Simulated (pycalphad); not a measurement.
An equivalent pycalphad script:

```python
from pycalphad import Database, equilibrium, calculate, variables as v
import numpy as np
db = Database('COST507.tdb')
comps = ['TI', 'MO', 'VA']
phases = ['BCC_A2', 'HCP_A3', 'LIQUID']
eq = equilibrium(db, comps, phases, {v.X('MO'): 0.498, v.T: np.arange(3100, 499, -75), v.P: 101325, v.N: 1}, output=['HM', 'SM'])
```

CALPHAD calculation (pycalphad, COST 507 light-alloy database (1999)), 1 atm. The database dates from 1999; later assessments differ in places, in temperatures and in the compounds included. Phase fractions are per mole of atoms. Kinetics are ignored, which matters at the lower temperatures.

Results at three of the temperatures:

```
T = 2875.00 K, P = 101325 Pa, N = 1 mol of atoms
G = -223703 J/mol, H = 117385 J/mol, S = 118.64 J/(mol K)  (SER reference)
chemical potentials (J/mol): Ti -238152, Mo -209139
phase             fraction      x(Ti)      x(Mo)
LIQUID              1.0000     0.5020     0.4980
```

```
T = 1225.00 K, P = 101325 Pa, N = 1 mol of atoms
G = -64722 J/mol, H = 29160 J/mol, S = 76.64 J/(mol K)  (SER reference)
chemical potentials (J/mol): Ti -66563, Mo -62867
phase             fraction      x(Ti)      x(Mo)
BCC_A2              1.0000     0.5020     0.4980
```

```
T = 775.00 K, P = 101325 Pa, N = 1 mol of atoms
G = -32982 J/mol, H = 16313 J/mol, S = 63.61 J/(mol K)  (SER reference)
chemical potentials (J/mol): Ti -32706, Mo -33260
phase             fraction      x(Ti)      x(Mo)
BCC_A2              1.0000     0.5020     0.4980
```

Changes of the phase set, refined by bisection:

```json
[
 {"T (°C)": "2194.8", "phases above": "liquid", "phases below": "bcc + liquid"},
 {"T (°C)": "2049.6", "phases above": "bcc + liquid", "phases below": "bcc"},
 {"T (°C)": "346.1", "phases above": "bcc", "phases below": "bcc + hcp"}
]
```

BCC_A2 is bcc.
